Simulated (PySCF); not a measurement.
Gas-phase reaction: 4 Ga(CH₃)₃ = 4 GaH + 2 H + 3 C₄H₁₀ (n-butane)

Computed with PySCF and rigid-rotor harmonic-oscillator thermochemistry at 1 bar. S°(298 K) at PBE0/def2-TZVP differs from the NASA 1993 table for C₄H₁₀ (n-butane) (-9 J/mol/K); whether the harmonic model or the table's entry is off was not settled. † marks an energy on the PBE0/def2-TZVP geometry and frequencies; other levels use their own. CCSD(T) freezes the core. Open shells (unrestricted): H (multiplicity 2); the rest are closed-shell singlets. B3LYP is the form with VWN-RPA correlation. Ga: all electrons, no relativistic terms. Methyl groups turn as free rotors in Ga(CH₃)₃. GaH: computed as isolated molecules; such fragments, hydroxides, amides, oligomers or adducts are transient or little studied in the gas. CCSD(T) isn't extrapolated to the basis-set limit. The harmonic model lacks anharmonicity and excited electronic states, which grow with temperature; levels with a mode under 35 cm⁻¹ are left out. Internal rotation in C₄H₁₀ (n-butane) is treated as a harmonic vibration of one conformer, which makes the entropy rough.

| level | ΔE electronic, kJ | ΔH°(298 K), kJ | ΔS°(298 K), J/K | ΔG°(1600 K), kJ |
|---|---|---|---|---|
| B3LYP/def2-TZVP† | 915 | 891 | 505 | 88 |
| CCSD(T)/def2-SVP† | 869 | 845 | 505 | 41 |
| HF/def2-TZVP† | 742 | 718 | 505 | -86 |
| M06-2X/def2-TZVP† | 1025 | 1001 | 505 | 197 |
| PBE/def2-TZVP† | 970 | 946 | 505 | 142 |
| PBE0/def2-SVP† | 940 | 916 | 505 | 112 |
| PBE0/def2-TZVP | 989 | 965 | 505 | 161 |
| r2SCAN/def2-TZVP† | 1070 | 1047 | 505 | 243 |
ΔH° is lowest at HF/def2-TZVP† and highest at r2SCAN/def2-TZVP†. No reference value is set beside these.
